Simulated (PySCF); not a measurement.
Gas-phase reaction: InCl + Br2 + HBr ⇌ InBr3 + HCl

Computed with PySCF and rigid-rotor harmonic-oscillator thermochemistry at 1 bar. † marks an energy on the PBE0/def2-TZVP geometry and frequencies. MP2 freezes the core. All species are closed-shell singlets. B3LYP is the form with VWN-RPA correlation. In: scalar-relativistic def2 core potential, no spin-orbit coupling. Br: all electrons, no relativistic terms. MP2 isn't extrapolated to the basis-set limit.

MP2/def2-SVP† gives ΔH°(298 K) = -329 kJ.

**Question.** What do ωB97X-V/def2-TZVP†, BLYP/def2-TZVP†, B3LYP/def2-TZVP† give?

**Answer.** ωB97X-V/def2-TZVP†: -285 kJ; BLYP/def2-TZVP†: -203 kJ; B3LYP/def2-TZVP†: -232 kJ. For scale, ΔH°(298 K) is -329 kJ at this level, -276 kJ at ωB97M-V/def2-TZVP†, and runs from -329 to -160 kJ over the 18 levels computed.
